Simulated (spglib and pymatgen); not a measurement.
The cell below is in an arbitrary setting: basis, origin, orientation and order of atoms are not standard.

```yaml
crystal:
  lattice:
    - [-3.62592, 11.10901, -10.08523]
    - [-7.44262, 5.62286, -2.94330]
    - [5.68283, -3.51687, 5.89577]
  atoms:
    - { symbol: Al, position: [0.92874, 0.44287, 0.54382] }
    - { symbol: Al, position: [0.42874, 0.44287, 0.54382] }
    - { symbol: Al, position: [0.72606, 0.94287, 0.84113] }
    - { symbol: Al, position: [0.13143, 0.94287, 0.24650] }
    - { symbol: Al, position: [0.42874, 0.94287, 0.24650] }
    - { symbol: Al, position: [0.92874, 0.44287, 0.04382] }
    - { symbol: Al, position: [0.42874, 0.94287, 0.84113] }
    - { symbol: Al, position: [0.72606, 0.94287, 0.13845] }
    - { symbol: Al, position: [0.13143, 0.94287, 0.94919] }
    - { symbol: Er, position: [0.76207, 0.94287, 0.54382] }
    - { symbol: Er, position: [0.09541, 0.94287, 0.54382] }
    - { symbol: Er, position: [0.42874, 0.44287, 0.04382] }
    - { symbol: Ni, position: [0.60970, 0.44287, 0.04382] }
    - { symbol: Ni, position: [0.60970, 0.44287, 0.58668] }
    - { symbol: Ni, position: [0.24779, 0.44287, 0.04382] }
    - { symbol: Ni, position: [0.06683, 0.44287, 0.50095] }
    - { symbol: Ni, position: [0.24779, 0.44287, 0.50095] }
    - { symbol: Ni, position: [0.79065, 0.44287, 0.58668] }
```

Reduce this cell to its standard setting and name the space group.

Hexagonal, point group 6/mmm, Pearson symbol hP18; the primitive cell holds 18 atoms. Sites, in one of the equivalent choices of origin:

Space group P6/mmm (No. 191); a = b = 8.9120 Å, c = 4.0310 Å, α = β = 90.00°, γ = 120.00°

```json
[
 {"atom": "Er", "site": "2c", "symmetry": "-6m2", "x": "0.3333", "y": "0.6667", "z": "0.0000"},
 {"atom": "Er", "site": "1b", "symmetry": "6/mmm", "x": "0.0000", "y": "0.0000", "z": "0.5000"},
 {"atom": "Al", "site": "3g", "symmetry": "mmm", "x": "0.5000", "y": "0.5000", "z": "0.5000"},
 {"atom": "Al", "site": "6j", "symmetry": "m2m", "x": "0.0000", "y": "0.2973", "z": "0.0000"},
 {"atom": "Ni", "site": "6m", "symmetry": "mm2", "x": "0.1810", "y": "0.3619", "z": "0.5000"}
]
```

Structure: Materials Project mp-13490, relaxed with DFT. Worked out with spglib and pymatgen to 0.01 Å.
